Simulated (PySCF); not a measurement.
## From computed data to an observable: chemical shift, span and skew from a shielding tensor

C2H6AlF2N, SMILES C[N]([Al]([F])[F])C. Atoms are numbered in the order given.

```xyz
12

Al     0.0000     0.0000    -0.7944
F      0.0000     1.4299    -1.6326
F      0.0000    -1.4299    -1.6326
N      0.0000     0.0000     0.9660
C      0.0000     1.2170     1.7573
C      0.0000    -1.2170     1.7573
H     -0.8912     1.2792     2.4129
H      0.8912     1.2792     2.4129
H      0.0000     2.1048     1.1064
H      0.8912    -1.2792     2.4129
H     -0.8912    -1.2792     2.4129
H      0.0000    -2.1048     1.1064
```
Charge 0, spin multiplicity 1.

The structure is a stationary point at B3LYP-D3(BJ)/def2-SVP. The structure was generated by enumeration; whether it is a known compound was not checked. Other conformers were not sampled.

GIAO shieldings from HF/pcSseg-1 (PySCF), non-relativistic, no solvent. The symmetric part of the tensor of C5 has the principal values 133.4, 141.3, 187.8 ppm. The same nucleus in TMS has σ = 192.6 ppm at this level (PySCF, at its B3LYP-D3(BJ)/def2-TZVP geometry).

Q: Work out the isotropic shielding, the ¹³C shift against TMS, the span and the skew.

A: 
σ(iso) = (σ11 + σ22 + σ33)/3 = 154.2 ppm. δ = σ(ref) − σ(iso) = 192.6 − (154.2) = 38.4 ppm.
Span Ω = σ33 − σ11 = 54.4 ppm. Skew κ = 3(σ(iso) − σ22)/Ω = 0.71. Tumbling in solution averages the tensor to δ; in a static solid the shielding alone would spread this spin-1/2 line over Ω.
